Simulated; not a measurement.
The cell below is in an arbitrary setting: basis, origin, orientation and order of atoms are not standard.

```
AlP
1.0
    2.51572     0.00000     2.51572
    0.00000     2.51572    -2.51572
    0.00000     2.51572     2.51572
Al P
1 1
Cartesian
  0.85036   1.35884   0.94048
  0.85036   3.87456   0.94048
```

Determine the space group and list the independent atoms.

Cubic, point group m-3m, Pearson symbol cF8, rock salt structure; the primitive cell holds 2 atoms. Sites, in one of the equivalent choices of origin:

Space group Fm-3m (No. 225); a = b = c = 5.031 Å, α = β = γ = 90.00°

```
atom  site  symmetry       x       y       z
----  ----  --------  ------  ------  ------
P       4a      m-3m  0.0000  0.0000  0.0000
Al      4b      m-3m  0.5000  0.5000  0.5000
```

Cell and atoms are relaxed ones (PBEsol, not spin-polarised, no dispersion term). The cell is a decorated prototype, which may or may not be a known phase. Worked out with spglib and pymatgen to 0.01 Å.
